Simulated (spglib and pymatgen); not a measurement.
Space group Cmcm (No. 63); a = 2.823 Å, b = 5.112 Å, c = 4.893 Å, α = β = γ = 90.00°

```csv
atom,site,symmetry,x,y,z
Au,4c,m2m,0.0000,0.3347,0.2500
```

### Question
Decompose the zone-centre vibrations into irreducible representations and say which are IR or Raman active.

### Answer
Point group mmm, 2 atoms in the primitive cell, 6 modes. Γ = Ag + B1g + B3g + B1u + B2u + B3u. Acoustic: B1u + B2u + B3u. IR active: none. Raman active: Ag + B1g + B3g. Silent: none. (Labels as in phonopy's character tables, standard setting.)

### Question
Can this crystal be polar, piezoelectric or chiral, and how many independent tensor components has it?

### Answer
| Item | Value |
|---|---|
| Point group | mmm |
| Centre of inversion | yes |
| Chiral (Sohncke) group | no |
| Spontaneous polarisation | forbidden |
| Dielectric tensor | 3 independent; non-zero ε11, ε22, ε33 |
| Piezoelectric tensor | all zero |
| Elastic tensor | 9 independent; non-zero C11, C12, C13, C22, C23, C33, C44, C55, C66 |

(Cartesian frame: a along x, b in the xy plane; Voigt indices.)

The structure is the DFT-relaxed one (GGA, GGA+U or r2SCAN) of Materials Project entry mp-1008634. Worked out with spglib and pymatgen to 0.01 Å.
